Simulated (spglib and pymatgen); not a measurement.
Total pair distribution g(r) of the ideal crystal, all pairs weighted alike, broadened by a Gaussian of σ = 0.08 Å:

```
r (Å) | g(r)
      1.5 |  0.00
      1.6 |  0.03
      1.7 | #### 0.30
      1.8 | ############# 0.97
      1.9 | ########################### 1.99
      2.0 | ######################### 1.84
      2.1 | ###### 0.41
      2.2 |  0.02
      2.3 | ## 0.15
      2.4 | ############# 0.96
      2.5 | ################### 1.39
      2.6 | ########### 0.82
      2.7 | ################## 1.34
      2.8 | ############################## 2.21
      2.9 | ######################## 1.77
      3.0 | ############# 0.98
      3.1 | ####### 0.48
      3.2 | ############ 0.86
      3.3 | ################# 1.25
      3.4 | #################### 1.49
      3.5 | ############ 0.88
      3.6 | ############ 0.92
      3.7 | ################# 1.25
      3.8 | ################# 1.26
      3.9 | ####################### 1.71
      4.0 | ############## 1.03
      4.1 | ######## 0.59
      4.2 | ####### 0.50
      4.3 | ############### 1.09
      4.4 | ############### 1.14
      4.5 | ######## 0.56
      4.6 | ############# 0.96
      4.7 | ############# 0.94
      4.8 | ########## 0.75
      4.9 | ################### 1.38
      5.0 | ################### 1.42
      5.1 | ################ 1.21
      5.2 | ############ 0.90
      5.3 | ########## 0.73
      5.4 | ################ 1.20
      5.5 | ################## 1.33
      5.6 | ########### 0.82
      5.7 | #### 0.28
      5.8 | ######## 0.56
      5.9 | ########## 0.73
      6.0 | ########### 0.83
```

**Question.** Pick the candidate that matches the pair distribution.
(A) Ba2Sm(CuO2)3, P4/mmm (No. 123), a = b = 3.9087 Å, c = 12.1601 Å, α = β = γ = 90.00°
(B) Ba2CuTeO6, I4/m (No. 87), a = b = 5.5972 Å, c = 8.7385 Å, α = β = γ = 90.00°
(C) Ba2SmMoO6, Fm-3m (No. 225), a = b = c = 8.6073 Å, α = β = γ = 90.00°

**Answer.** A, Ba2Sm(CuO2)3, P4/mmm (No. 123), a = b = 3.9087 Å, c = 12.1601 Å, α = β = γ = 90.00°

Other candidates: Ba2CuTeO6, DFT-relaxed, Materials Project mp-10335; Ba2SmMoO6, DFT-relaxed, Materials Project mp-19258.

Coordinates from mp-622576 of the Materials Project (computed, not measured). Worked out with spglib and pymatgen to 0.01 Å.
